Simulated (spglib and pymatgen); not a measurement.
Space group P6₃/m (No. 176); a = b = 6.3193 Å, c = 3.6087 Å, α = β = 90.00°, γ = 120.00°

```
atom  site  symmetry       x       y       z
----  ----  --------  ------  ------  ------
Gd      2c      -6..  0.3333  0.6667  0.2500
H       6h       m..  0.2756  0.1366  0.2500
O       6h       m..  0.3930  0.3096  0.2500
```

### Question
Generate every atomic position in the conventional cell.

### Answer
14 atoms, in fractional coordinates:

| atom | x | y | z |
|---|---|---|---|
| Gd | 0.3333 | 0.6667 | 0.2500 |
| Gd | 0.6667 | 0.3333 | 0.7500 |
| H | 0.1366 | 0.8610 | 0.7500 |
| H | 0.1390 | 0.2756 | 0.7500 |
| H | 0.2756 | 0.1366 | 0.2500 |
| H | 0.7244 | 0.8634 | 0.7500 |
| H | 0.8610 | 0.7244 | 0.2500 |
| H | 0.8634 | 0.1390 | 0.2500 |
| O | 0.0834 | 0.3930 | 0.7500 |
| O | 0.3096 | 0.9166 | 0.7500 |
| O | 0.3930 | 0.3096 | 0.2500 |
| O | 0.6070 | 0.6904 | 0.7500 |
| O | 0.6904 | 0.0834 | 0.2500 |
| O | 0.9166 | 0.6070 | 0.2500 |

Coordinates from mp-24073 of the Materials Project (computed, not measured). By spglib and pymatgen, symprec 0.01 Å.
